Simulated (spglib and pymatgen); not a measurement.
The cell below is in an arbitrary setting: basis, origin, orientation and order of atoms are not standard.

```
CELL_PARAMETERS angstrom
      0.00000    -3.82819     0.00000
      0.00000     0.00000    -3.82819
      3.82819     3.82819     0.00000
ATOMIC_POSITIONS crystal
  H  0.36413 0.17555 0.49218
  H  0.86413 0.67555 0.49218
  H  0.86413 0.67555 0.99218
  Pd 0.36413 0.67555 0.49218
  Sr 0.36413 0.17555 0.99218
```

### Question
Reduce this cell to its standard setting and name the space group.

### Answer
Cubic, point group m-3m, Pearson symbol cP5, cubic perovskite structure; the primitive cell holds 5 atoms. Sites, in one of the equivalent choices of origin:

Space group Pm-3m (No. 221); a = b = c = 3.828 Å, α = β = γ = 90.00°

| atom | site | symmetry | x | y | z |
|---|---|---|---|---|---|
| Sr | 1b | m-3m | 0.5000 | 0.5000 | 0.5000 |
| H | 3d | 4/mm.m | 0.0000 | 0.0000 | 0.5000 |
| Pd | 1a | m-3m | 0.0000 | 0.0000 | 0.0000 |

Structure: Materials Project mp-1207079, relaxed with DFT. (spglib and pymatgen; tolerance 0.01 Å.)
